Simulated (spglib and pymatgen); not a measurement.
## LiErS₂: a form to analyse

```
LiErS2
1.0
   -2.68253     2.68253     5.52305
    2.68253    -2.68253     5.52305
    2.68253     2.68253    -5.52305
Li Er S
2 2 4
Cartesian
  0.00000   2.68253   2.76152
  0.00000   0.00000   0.00000
  0.00000   0.00000   5.52305
  2.68253   0.00000   2.76152
  2.68253   0.00000   5.45677
  0.00000   0.00000   8.21830
  0.00000   0.00000   2.82780
  2.68253   0.00000   0.06628
```

**Question.** Give the reciprocal lattice vectors (with 2π) and the volume of the Brillouin zone.

**Answer.** rows in 1/Å:
```
0.0000  1.1711  0.5688
1.1711  0.0000  0.5688
1.1711  1.1711  0.0000
```

Zone volume 1.560 Å⁻³.

**Question.** How many irreducible k-points remain of a Γ-centred 6×6×6 mesh, with time reversal?

**Answer.** 30 of 216.

**Question.** Give a standard band path and its points in this reciprocal basis.

**Answer.** One answer among several that fit: the path of Hinuma et al. (seekpath, lattice type tI2): Γ–X, X–P, P–N, N–Γ, Γ–M, M–S, S_0–Γ, X–R, G–M.

| point | k1 | k2 | k3 |
|---|---|---|---|
| Γ | 0.0000 | 0.0000 | 0.0000 |
| X | 0.0000 | 0.0000 | 0.5000 |
| P | 0.2500 | 0.2500 | 0.2500 |
| N | 0.0000 | 0.5000 | 0.0000 |
| M | 0.5000 | 0.5000 | -0.5000 |
| S | 0.3090 | 0.6910 | -0.3090 |
| S_0 | -0.3090 | 0.3090 | 0.3090 |
| R | -0.1180 | 0.1180 | 0.5000 |
| G | 0.5000 | 0.5000 | -0.1180 |

Structure: Materials Project mp-35591, relaxed with DFT. (spglib and pymatgen; tolerance 0.01 Å.)
